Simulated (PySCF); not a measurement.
Gas-phase reaction: 2 BI3 + 4 H = 3 I2 + 2 BH2

Method: PySCF energies (xtb for GFN2) plus ideal-gas RRHO corrections (1 bar). S°(298 K) at PBE0/def2-TZVP differs from the NASA 1993 table for BH2 (+14 J/mol/K); whether the harmonic model or the table's entry is off was not settled. † marks an energy on the PBE0/def2-TZVP geometry and frequencies; other levels use their own. MP2 freezes the core. Open shells (unrestricted): H (multiplicity 2), BH2 (multiplicity 2); the rest are closed-shell singlets. GFN2 has no spin-polarisation term. B3LYP is the form with VWN-RPA correlation. I: scalar-relativistic def2 core potential, no spin-orbit coupling. MP2 isn't extrapolated to the basis-set limit; its ΔH°(298 K) is 103.5 kJ in def2-SVP and 87.7 kJ in def2-TZVPP. The harmonic model lacks anharmonicity and excited electronic states, which grow with temperature; levels with a mode under 35 cm⁻¹ are left out. Soft modes under 120 cm⁻¹ make the harmonic entropy rough for BI3.

ΔH° and ΔS° at 298 K: B3LYP/def2-TZVP† -156 kJ, 11 J/K; BLYP/def2-TZVP† -156 kJ, 11 J/K; GFN2-xTB -327 kJ, 9 J/K; HF/def2-TZVP† -88 kJ, 11 J/K; MP2/def2-SVP† 103 kJ, 11 J/K.

With the heat capacities included, give log10 K (1 bar) at 600, 800, 1800, 2000, 2500 K from B3LYP/def2-TZVP†, BLYP/def2-TZVP†, GFN2-xTB, HF/def2-TZVP†, MP2/def2-SVP†.


| T (K) | B3LYP/def2-TZVP† | BLYP/def2-TZVP† | GFN2-xTB | HF/def2-TZVP† | MP2/def2-SVP† |
|---|---|---|---|---|---|
| 600 | 13.6 | 13.6 | 28.4 | 7.7 | -8.9 |
| 800 | 9.8 | 9.8 | 20.9 | 5.4 | -7.1 |
| 1800 | 2.7 | 2.7 | 7.6 | 0.8 | -4.8 |
| 2000 | 2.1 | 2.1 | 6.5 | 0.3 | -4.7 |
| 2500 | 0.9 | 0.9 | 4.4 | -0.5 | -4.5 |
